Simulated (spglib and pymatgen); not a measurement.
Simulated powder pattern, Co Kα, λ = 1.79026 Å (kinematic, ideal powder, no thermal factors, no anomalous dispersion; the 14 strongest lines at most, above 1 %, up to 2θ = 90°):

```csv
2θ (°),I/Imax (%)
19.93,21
23.11,17
26.98,21
28.45,18
31.28,24
35.71,68
36.85,100
37.55,57
40.15,44
41.97,21
43.40,17
44.02,33
55.14,17
65.57,28
```

### Question
Which structure gives this pattern?
A) Li(TmGe2)2, Pm (No. 6), a = 4.0489 Å, b = 3.9865 Å, c = 8.6452 Å, α = γ = 90.00°, β = 103.38°
B) Li4Ge9O20, C2 (No. 5), a = 12.3793 Å, b = 7.9299 Å, c = 7.5152 Å, α = γ = 90.00°, β = 90.49°
C) Li(PrGe)4, Pnma (No. 62), a = 7.5003 Å, b = 15.3482 Å, c = 8.0752 Å, α = β = γ = 90.00°
D) Pr4(GeS4)3, R3c, hexagonal axes (No. 161), a = b = 19.4946 Å, c = 8.0489 Å, α = β = 90.00°, γ = 120.00°

### Answer
C, Li(PrGe)4, Pnma (No. 62), a = 7.5003 Å, b = 15.3482 Å, c = 8.0752 Å, α = β = γ = 90.00°

Other candidates: Li(TmGe2)2, DFT-relaxed, Materials Project mp-1222756; Li4Ge9O20, DFT-relaxed, Materials Project mp-28016; Pr4(GeS4)3, DFT-relaxed, Materials Project mp-542269.

Coordinates from mp-1197150 of the Materials Project (computed, not measured). (spglib and pymatgen; tolerance 0.01 Å.)
